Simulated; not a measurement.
Z-matrix (Å, degrees):
```
C
F 1 1.3153
F 1 1.3155 2 109.14
B 1 1.5025 2 125.37 3 -179.96
H 4 1.1851 1 118.12 2 179.89
H 4 1.1853 5 124.06 1 179.99
```
Charge 0, spin multiplicity 2.

The numbers are results of an electronic-structure code with frozen-core CCSD(T)/def2-TZVPP // B3LYP-D3(BJ)/def2-TZVP, not measurements.

| Property | Value |
|---|---|
| HF energy | -262.65420 Ha |
| MP2 correlation energy | -0.73041 Ha |

Estimate the CCSD correlation energy, the (T) correction, the total energy and the T1 diagnostic.


```yaml
CCSD correlation energy: -0.75371 Ha
"(T) correction": -0.02470 Ha
CCSD(T) total energy: -263.43261 Ha
T1 diagnostic: 0.018
```
